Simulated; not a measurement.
The gradient vanishes at this geometry of Al2(mu-OH)2(Me)4 (point group D2h).

```xyz
22

Al    -0.1072     1.0752    -0.9726
Al     0.1075    -1.0746     0.9732
O     -1.1353     0.1831     0.3275
H     -2.0485     0.3295     0.5900
C      0.3426     2.9143    -0.4368
H      1.1639     3.3302    -1.0492
H      0.6565     2.9859     0.6192
H     -0.5138     3.6010    -0.5692
C     -0.7003     0.6653    -2.8035
H      0.0587     0.9528    -3.5543
H     -1.6185     1.2201    -3.0707
H     -0.9141    -0.4076    -2.9518
O      1.1360    -0.1816    -0.3260
H      2.0489    -0.3286    -0.5892
C      0.6995    -0.6669     2.8049
H      1.6161    -1.2241     3.0730
H     -0.0611    -0.9532     3.5546
H      0.9156     0.4054     2.9543
C     -0.3421    -2.9131     0.4350
H      0.5157    -3.5988     0.5629
H     -0.6591    -2.9827    -0.6202
H     -1.1607    -3.3316     1.0491
```
Charge 0, spin multiplicity 1.

Question: Is this stationary point a minimum or a saddle point for B3LYP (VWN5)/def2-SVP, restricted? Give the evidence from the Hessian.

Answer: First-order saddle, 197i cm⁻¹. Modes (cm⁻¹): 197i, 39, 74, 84, 88, 91 (the lowest ones). The lowest imaginary mode moves mainly H14, H4. Stepping along it and relaxing lowers the energy by 0.45 kcal/mol: the bonds are kept (that point against this one: another conformation, C–Al–O–H torsions 33/108° against 70°), and the point group is then C2h (minimum).
